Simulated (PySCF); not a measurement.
Gas-phase reaction: 4 SnO + 2 ClO = 3 SnO2 + SnCl2

Method: PySCF energies plus ideal-gas RRHO corrections (1 bar). † marks an energy on the PBE0/def2-TZVP geometry and frequencies; other levels use their own. Open shells (unrestricted): ClO (multiplicity 2); the rest are closed-shell singlets. Spin-orbit splitting is ignored; it lowers the true energy and changes the entropy of ClO. Sn: scalar-relativistic def2 core potential, no spin-orbit coupling. SnO2: computed as isolated molecules; such fragments, hydroxides, amides, oligomers or adducts are transient or little studied in the gas.

PBE0/def2-SVP† gives ΔH°(298 K) = -355 kJ.

Q: What do r2SCAN/def2-TZVP†, BLYP/def2-TZVP†, PBE/def2-SVP give?

A: r2SCAN/def2-TZVP†: -433 kJ; BLYP/def2-TZVP†: -352 kJ; PBE/def2-SVP: -380 kJ. For scale, ΔH°(298 K) is -355 kJ at this level, -384 kJ at ωB97M-V/def2-TZVP†, and runs from -478 to -352 kJ over the 13 levels computed.
